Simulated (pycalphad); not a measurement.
CALPHAD calculation (pycalphad, COST 507 light-alloy database (1999)), 1 atm. The database dates from 1999; later assessments differ in places, in temperatures and in the compounds included. Amounts are mole fractions of atoms.

Task: Give the equilibrium state of Mg-74.1Zn (at.%) at 450 K.

Result: 
```
T = 450.00 K, P = 101325 Pa, N = 1 mol of atoms
G = -26764 J/mol, H = -5301 J/mol, S = 47.70 J/(mol K)  (SER reference)
chemical potentials (J/mol): Mg -46152, Zn -19987
phase             fraction      x(Mg)      x(Zn)
LAVES_C14           0.5876     0.3328     0.6672
MG2ZN11             0.4124     0.1538     0.8462
```

Task: Give the equilibrium state of Mg-74.1Zn (at.%) at 750 K.

Result: LAVES_C14, fraction 0.628, with 67.0 Zn at.%; LIQUID, fraction 0.372, with 86.1 Zn at.%.

Database names, with the compositions (at.%) that they take in these runs: LAVES_C14: Zn 67 Mg 33; MG2ZN11: Zn 85 Mg 15.
